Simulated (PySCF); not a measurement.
ClO$_{3}$Re, charge -1, doublet, at a GFN2-xTB geometry of the parent state (such geometries of metal compounds can be far from the true shape) (a state made from the parent by changing its charge; the spin is typed, not shown lowest) (core potentials on Re); DF-PBE/def2-SVP (PySCF).

Here is a job for PySCF.
```python
from pyscf import gto, scf, dft

mol = gto.Mole()
mol.atom = '''
    Re    0.16812656   -0.01347504   -0.11910118
    O     1.15972568    1.26571270    0.26276853
    O     0.90492451   -1.46700243    0.21226182
    O    -0.32992847    0.06225496   -1.70391054
    Cl   -1.55807447    0.12487682    1.10374294
'''
mol.basis = 'def2-svp'
mol.ecp = {'Re': 'def2-svp'}
mol.charge = -1
mol.spin = 1
mol.verbose = 5
mol.build()

mf = dft.UKS(mol)
mf.xc = 'pbe'
mf = mf.density_fit(auxbasis='def2-universal-jkfit')
mf.kernel()
mf.analyze()
```

Question: Write the output that PySCF gives for this input, abridged.

Answer: 
```
PySCF version 2.14.0

[INPUT] verbose = 5
[INPUT] max_memory = 4000
[INPUT] num. atoms = 5
[INPUT] num. electrons = 57
[INPUT] charge = -1
[INPUT] spin (= nelec alpha-beta = 2S) = 1
[INPUT] symmetry False subgroup None
[INPUT] Mole.unit = angstrom
[INPUT] Symbol           X                Y                Z      unit          X                Y                Z       unit  Magmom
[...]
[INPUT] ---------------- BASIS SET ----------------
[INPUT] l, kappa, [nprim/nctr], expnt,             c_1 c_2 ...
[INPUT] Re
[...]
                                12.324075         1.9371421121
[...]
                                6.350206          -0.76096056536
                                1.3311713455      0.53252276765
                                0.62659600547     0.5148304504
[...]
                                1.8487943286      0.18067495215
                                0.78702048429     0.45160766937
                                0.32069843172     0.432612362657
[...]
[INPUT] Cl
[...]
                                1571.7365221      0.014754727977
                                357.12065523      0.066679112875
                                100.25185935      0.17228924084
                                30.812727554      0.158837861
[...]
                                5.7045760975      0.60841752753
                                2.3508376809      0.54352153355
[...]
                                72.102015515      -0.063563355471
                                22.532680262      -0.24016428276
                                7.8991765444      -0.47798866557
                                2.8767268321      -0.38515850005
[...]
[INPUT] O
[...]
                                340.87010191      -0.03989003923
                                77.363135167      -0.17853911985
                                21.47964494       -0.46427684959
                                6.6589433124      -0.44309745172
[...]
                                3.863550544       0.23094120765
                                1.0480920883      0.51375311064
[...]
nuclear repulsion = 285.660841253077
number of shells = 38
number of NR pGTOs = 165
number of NR cGTOs = 92
basis = def2-svp
ecp = {'Re': 'def2-svp'}

******** <class 'pyscf.df.df_jk.DFUKS'> ********
method = DFUKS
initial guess = minao
damping factor = 0
level_shift factor = 0
DIIS = <class 'pyscf.scf.diis.CDIIS'>
diis_start_cycle = 1
diis_space = 8
diis_damp = 0
SCF conv_tol = 1e-09
SCF conv_tol_grad = None
[...]
SCF not converged.
Total Energy =                        -763.638389646825999
[...]
spin_pop of  0 Re 5f+0      0.00019
spin_pop of  0 Re 5f+1     -0.00004
spin_pop of  0 Re 5f+2      0.00048
spin_pop of  0 Re 5f+3      0.00151
spin_pop of  1 O 1s        0.00000
spin_pop of  1 O 2s        0.00070
spin_pop of  1 O 3s        0.00018
spin_pop of  1 O 2px      -0.00406
spin_pop of  1 O 2py      -0.00548
spin_pop of  1 O 2pz       0.06308
spin_pop of  1 O 3px      -0.00009
spin_pop of  1 O 3py      -0.00012
spin_pop of  1 O 3pz       0.00085
spin_pop of  1 O 3dxy      0.00006
spin_pop of  1 O 3dyz     -0.00002
spin_pop of  1 O 3dz^2     0.00037
spin_pop of  1 O 3dxz      0.00004
spin_pop of  1 O 3dx2-y2   -0.00005
spin_pop of  2 O 1s        0.00000
spin_pop of  2 O 2s        0.00069
spin_pop of  2 O 3s        0.00004
spin_pop of  2 O 2px       0.03901
spin_pop of  2 O 2py       0.02482
spin_pop of  2 O 2pz       0.06493
spin_pop of  2 O 3px       0.00457
spin_pop of  2 O 3py       0.00002
spin_pop of  2 O 3pz       0.00274
spin_pop of  2 O 3dxy      0.00003
spin_pop of  2 O 3dyz      0.00008
spin_pop of  2 O 3dz^2    -0.00000
spin_pop of  2 O 3dxz      0.00013
spin_pop of  2 O 3dx2-y2    0.00019
spin_pop of  3 O 1s        0.00000
spin_pop of  3 O 2s        0.00068
spin_pop of  3 O 3s       -0.00011
spin_pop of  3 O 2px       0.03963
spin_pop of  3 O 2py       0.01919
spin_pop of  3 O 2pz      -0.00536
spin_pop of  3 O 3px       0.00258
spin_pop of  3 O 3py       0.00002
spin_pop of  3 O 3pz       0.00043
spin_pop of  3 O 3dxy      0.00033
spin_pop of  3 O 3dyz     -0.00002
spin_pop of  3 O 3dz^2    -0.00002
spin_pop of  3 O 3dxz      0.00014
spin_pop of  3 O 3dx2-y2    0.00001
spin_pop of  4 Cl 1s       -0.00000
spin_pop of  4 Cl 2s       -0.00000
spin_pop of  4 Cl 3s       -0.00033
spin_pop of  4 Cl 4s       -0.00022
spin_pop of  4 Cl 2px      -0.00000
spin_pop of  4 Cl 2py       0.00000
spin_pop of  4 Cl 2pz      -0.00000
spin_pop of  4 Cl 3px      -0.00588
spin_pop of  4 Cl 3py       0.01547
spin_pop of  4 Cl 3pz      -0.00149
spin_pop of  4 Cl 4px       0.00084
spin_pop of  4 Cl 4py       0.00778
spin_pop of  4 Cl 4pz       0.00254
spin_pop of  4 Cl 3dxy      0.00853
spin_pop of  4 Cl 3dyz      0.00366
spin_pop of  4 Cl 3dz^2     0.00287
spin_pop of  4 Cl 3dxz      0.00073
spin_pop of  4 Cl 3dx2-y2    0.00029
In total            29.00000 | 28.00000

WARN: System has nonzero charge -1; the dipole moment is origin-dependent.
Location of origin: [0. 0. 0.]

Dipole moment(X, Y, Z, Debye): -1.35290,  0.73931,  0.68158
```

Convergence was not reached.
